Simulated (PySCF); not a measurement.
Gas-phase reaction: 4 AlCl + O₂ ⇌ 2 AlCl₂ + Al₂O₂

Method: PySCF energies plus ideal-gas RRHO corrections (1 bar). 'Table' is the NASA 1993 thermochemical table (part measured, part estimated). After a fit of one offset per element over all species, the range-separated, M06-2X, PBE0/def2-QZVP and CCSD(T)/def2-TZVPP enthalpies, where run, lie to one side of the table for AlCl (-22 kJ/mol), AlCl₂ (+44 kJ/mol), Al₂O₂ (+36 kJ/mol): a fault of the table's entry, another state or a shared error of the levels is possible; this was not checked at source. † marks an energy on the PBE0/def2-TZVP geometry and frequencies. MP2 freezes the core. Open shells (unrestricted): O₂ (multiplicity 3), AlCl₂ (multiplicity 2); the rest are closed-shell singlets. For this reaction the table lies outside the span of B3LYP, CCSD(T), M06-2X, MP2, PBE0, r2SCAN, ωB97M-V, ωB97X-V in their largest bases here; which side is off was not settled. MP2 isn't extrapolated to the basis-set limit. Strong static correlation: Al₂O₂. The table's entry may be an old estimate for AlCl, AlCl₂, Al₂O₂ (not checked at source).

r2SCAN/def2-TZVP† gives ΔH°(298 K) = -653.9 kJ.

What does MP2/def2-TZVPP† give, and where does the table lie?

MP2/def2-TZVPP†: -682.2 kJ. Table: -749.4 kJ.
